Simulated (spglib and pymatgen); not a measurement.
Simulated powder pattern, Fe Kα, λ = 1.93735 Å (kinematic, ideal powder, no thermal factors, no anomalous dispersion; the 14 strongest lines at most, above 1 %, up to 2θ = 90°):

| 2θ (°) | I/Imax (%) |
|---|---|
| 16.76 | 24 |
| 28.02 | 29 |
| 41.58 | 100 |
| 42.16 | 100 |
| 43.45 | 20 |
| 44.11 | 22 |
| 44.85 | 17 |
| 48.21 | 27 |
| 48.42 | 24 |
| 48.92 | 15 |
| 49.58 | 40 |
| 69.49 | 13 |
| 70.73 | 15 |
| 71.54 | 16 |

Q: Which structure gives this pattern?
(A) Gd2Sc3Ge4, Pnma (No. 62), a = 7.2827 Å, b = 14.1726 Å, c = 7.5257 Å, α = β = γ = 90.00°
(B) Sc2Ge4Mo3, Pnma (No. 62), a = 6.7343 Å, b = 12.9082 Å, c = 6.9319 Å, α = β = γ = 90.00°
(C) Gd3ScS6, Pnnm (No. 58), a = 13.6191 Å, b = 16.4036 Å, c = 3.8460 Å, α = β = γ = 90.00°
(D) Gd4Ge3O13, P-1 (No. 2), a = 6.7461 Å, b = 9.4557 Å, c = 10.1625 Å, α = 62.46°, β = 87.89°, γ = 69.77°

A: A, Gd2Sc3Ge4, Pnma (No. 62), a = 7.2827 Å, b = 14.1726 Å, c = 7.5257 Å, α = β = γ = 90.00°

Other candidates: Sc2Ge4Mo3, DFT-relaxed, Materials Project mp-1199518; Gd3ScS6, DFT-relaxed, Materials Project mp-1213337; Gd4Ge3O13, DFT-relaxed, Materials Project mp-1200081.

Coordinates from mp-1213448 of the Materials Project (computed, not measured). Analysis: spglib and pymatgen, 0.01 Å.
